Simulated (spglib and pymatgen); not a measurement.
Simulated powder pattern, Cu Kα, λ = 1.54184 Å (kinematic, ideal powder, no thermal factors, no anomalous dispersion; the 14 strongest lines at most, above 1 %, up to 2θ = 90°):

| 2θ (°) | I/Imax (%) |
|---|---|
| 28.23 | 100 |
| 40.25 | 38 |
| 40.45 | 38 |
| 49.73 | 6.8 |
| 50.06 | 20 |
| 58.39 | 13 |
| 65.96 | 17 |
| 66.24 | 17 |
| 73.04 | 6.4 |
| 73.44 | 13 |
| 73.57 | 6.3 |
| 86.98 | 4.1 |
| 87.49 | 4.1 |

Task: Which structure gives this pattern?
A) InSn2Te3, P-3m1 (No. 164), a = b = 4.4597 Å, c = 11.0015 Å, α = β = 90.00°, γ = 120.00°
B) Co2(SnTe)3, R-3, hexagonal axes (No. 148), a = b = 12.9224 Å, c = 15.7990 Å, α = β = 90.00°, γ = 120.00°
C) Sn3Te2Se, P-3m1 (No. 164), a = b = 4.4284 Å, c = 10.7926 Å, α = β = 90.00°, γ = 120.00°
D) Sn2GeTe3, P-3m1 (No. 164), a = b = 4.4263 Å, c = 10.9835 Å, α = β = 90.00°, γ = 120.00°

Result: A, InSn2Te3, P-3m1 (No. 164), a = b = 4.4597 Å, c = 11.0015 Å, α = β = 90.00°, γ = 120.00°

Other candidates: Co2(SnTe)3, DFT-relaxed, Materials Project mp-866481; Sn3Te2Se, DFT-relaxed, Materials Project mp-1218966; Sn2GeTe3, DFT-relaxed, Materials Project mp-1218976.

Structure: Materials Project mp-1223682, relaxed with DFT. (spglib and pymatgen; tolerance 0.01 Å.)
